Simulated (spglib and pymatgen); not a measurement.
Space group Ibam (No. 72); a = 6.8704 Å, b = 13.6589 Å, c = 6.1792 Å, α = 90.00°, β = 90.00°, γ = 90.00°

```tsv
atom	site	symmetry	x	y	z
Pr	8j	..m	0.3230	0.0933	0.0000
N	4b	222	0.0000	0.5000	0.2500
Cl	4a	222	0.0000	0.0000	0.2500
Cl	8j	..m	0.1803	0.2989	0.0000
```

### Question
What layers does a cut along (010) meet, and what is the surface unit cell?

### Answer
Surface mesh 6.179 Å × 6.870 Å, angle 90.0°, area 42.45 Å². The stacking repeats (up to a lateral shift) every 6.829 Å. Layers (atoms within 0.1 Å grouped), per mesh:

```tsv
layer	height (Å)	atoms	gap to next (Å)
1	0.00	Pr2	1.27
2	1.27	Cl2 N2	1.27
3	2.55	Pr2	1.47
4	4.02	Cl2	1.34
5	5.36	Cl2	1.47
```

The structure is the DFT-relaxed one (GGA, GGA+U or r2SCAN) of Materials Project entry mp-28969. Worked out with spglib and pymatgen to 0.01 Å.
